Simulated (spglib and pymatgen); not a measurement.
Cs2LiDyCl6: a form to analyse

```
CELL_PARAMETERS angstrom
      0.00000     5.31055     5.31055
      5.31055     0.00000     5.31055
      5.31055     5.31055     0.00000
ATOMIC_POSITIONS crystal
  Cs 0.75000 0.75000 0.75000
  Cs 0.25000 0.25000 0.25000
  Li 0.50000 0.50000 0.50000
  Dy 0.00000 0.00000 0.00000
  Cl 0.75067 0.24933 0.24933
  Cl 0.24933 0.75067 0.75067
  Cl 0.24933 0.75067 0.24933
  Cl 0.75067 0.24933 0.75067
  Cl 0.24933 0.24933 0.75067
  Cl 0.75067 0.75067 0.24933
```

**Question.** Give the reciprocal lattice vectors (with 2π) and the volume of the Brillouin zone.

**Answer.** rows in 1/Å:
```
-0.5916   0.5916   0.5916
 0.5916  -0.5916   0.5916
 0.5916   0.5916  -0.5916
```

Zone volume 0.8281 Å⁻³.

**Question.** Reduce the Γ-centred 6×6×6 Monkhorst–Pack mesh by symmetry and time reversal: how many points are left?

**Answer.** 16 of 216.

The structure is the DFT-relaxed one (GGA, GGA+U or r2SCAN) of Materials Project entry mp-1113018. Analysis: spglib and pymatgen, 0.01 Å.
